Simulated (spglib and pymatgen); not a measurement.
# Ba$_{2}$CdOsO$_{6}$ in Fm-3m

Space group Fm-3m (No. 225); a = b = c = 8.4457 Å, α = β = γ = 90.00°

```csv
atom,site,symmetry,x,y,z
Ba,8c,-43m,0.2500,0.2500,0.2500
Cd,4b,m-3m,0.5000,0.5000,0.5000
Os,4a,m-3m,0.0000,0.0000,0.0000
O,24e,4m.m,0.0000,0.0000,0.2303
```

List all atoms of the conventional cell.

40 atoms, in fractional coordinates:

```csv
atom,x,y,z
Ba,0.2500,0.2500,0.2500
Ba,0.2500,0.2500,0.7500
Ba,0.2500,0.7500,0.2500
Ba,0.2500,0.7500,0.7500
Ba,0.7500,0.2500,0.2500
Ba,0.7500,0.2500,0.7500
Ba,0.7500,0.7500,0.2500
Ba,0.7500,0.7500,0.7500
Cd,0.0000,0.0000,0.5000
Cd,0.0000,0.5000,0.0000
Cd,0.5000,0.0000,0.0000
Cd,0.5000,0.5000,0.5000
Os,0.0000,0.0000,0.0000
Os,0.0000,0.5000,0.5000
Os,0.5000,0.0000,0.5000
Os,0.5000,0.5000,0.0000
O,0.0000,0.0000,0.2303
O,0.0000,0.0000,0.7697
O,0.0000,0.2303,0.0000
O,0.0000,0.2697,0.5000
O,0.0000,0.5000,0.2697
O,0.0000,0.5000,0.7303
O,0.0000,0.7303,0.5000
O,0.0000,0.7697,0.0000
O,0.2303,0.0000,0.0000
O,0.2303,0.5000,0.5000
O,0.2697,0.0000,0.5000
O,0.2697,0.5000,0.0000
O,0.5000,0.0000,0.2697
O,0.5000,0.0000,0.7303
O,0.5000,0.2303,0.5000
O,0.5000,0.2697,0.0000
O,0.5000,0.5000,0.2303
O,0.5000,0.5000,0.7697
O,0.5000,0.7303,0.0000
O,0.5000,0.7697,0.5000
O,0.7303,0.0000,0.5000
O,0.7303,0.5000,0.0000
O,0.7697,0.0000,0.0000
O,0.7697,0.5000,0.5000
```

Structure: Materials Project mp-1206134, relaxed with DFT. Analysis: spglib and pymatgen, 0.01 Å.
